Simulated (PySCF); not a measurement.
Gas-phase reaction: GeBr2 + 3 GeF4 ⇌ Br2 + 4 GeF3

Computed with PySCF and rigid-rotor harmonic-oscillator thermochemistry at 1 bar. † marks an energy on the PBE0/def2-TZVP geometry and frequencies. MP2 and CCSD(T) freeze the core. Open shells (unrestricted): GeF3 (multiplicity 2); the rest are closed-shell singlets. B3LYP is the form with VWN-RPA correlation. Br, Ge: all electrons, no relativistic terms. GeF3: computed as isolated molecules; such fragments, hydroxides, amides, oligomers or adducts are transient or little studied in the gas. MP2 isn't extrapolated to the basis-set limit; its ΔH°(298 K) is 758.8 kJ in def2-SVP and 758.3 kJ in def2-TZVPP. CCSD(T) isn't extrapolated to the basis-set limit; its ΔH°(298 K) is 749.9 kJ in def2-SVP and 752.1 kJ in def2-TZVPP. The harmonic model lacks anharmonicity and excited electronic states, which grow with temperature; levels with a mode under 35 cm⁻¹ are left out. Soft modes under 120 cm⁻¹ make the harmonic entropy rough for GeBr2.

ΔH° and ΔS° at 298 K: B3LYP/def2-TZVP† 654 kJ, 216 J/K; BLYP/def2-TZVP† 601 kJ, 216 J/K; CCSD(T)/def2-SVP† 750 kJ, 216 J/K; M06-2X/def2-TZVP† 712 kJ, 216 J/K; MP2/def2-TZVPP† 758 kJ, 216 J/K.

Q: With the heat capacities included, give log10 K (1 bar) at 500, 800, 1200, 1600, 2500 K from B3LYP/def2-TZVP†, BLYP/def2-TZVP†, CCSD(T)/def2-SVP†, M06-2X/def2-TZVP†, MP2/def2-TZVPP†.

A: 
```tsv
T (K)	B3LYP/def2-TZVP†	BLYP/def2-TZVP†	CCSD(T)/def2-SVP†	M06-2X/def2-TZVP†	MP2/def2-TZVPP†
500	-57.1	-51.5	-67.1	-63.1	-67.9
800	-31.5	-28.0	-37.8	-35.3	-38.3
1200	-17.4	-15.1	-21.6	-19.9	-21.9
1600	-10.4	-8.6	-13.5	-12.2	-13.8
2500	-2.9	-1.8	-4.9	-4.1	-5.1
```
